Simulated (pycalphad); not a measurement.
Source of the numbers: pycalphad with the COST 507 light-alloy database (1999); pressure 1 atm. The data set is of 1999 and partly superseded. Amounts are mole fractions of atoms.

Q: Give the equilibrium state of Fe-25.8Ti (at.%) at 1590 K.

A: LAVES_C14, fraction 0.829, with 27.7 Ti at.%; LIQUID, fraction 0.171, with 16.8 Ti at.%.

Q: Give the equilibrium state of Fe-25.8Ti (at.%) at 1430 K.

A: LAVES_C14, fraction 0.951, with 26.7 Ti at.%; BCC_A2, fraction 0.049, with 7.5 Ti at.%.

Database names, with the compositions (at.%) that they take in these runs: LAVES_C14: Fe 67-73 Ti 27-33. BCC_A2 is bcc.
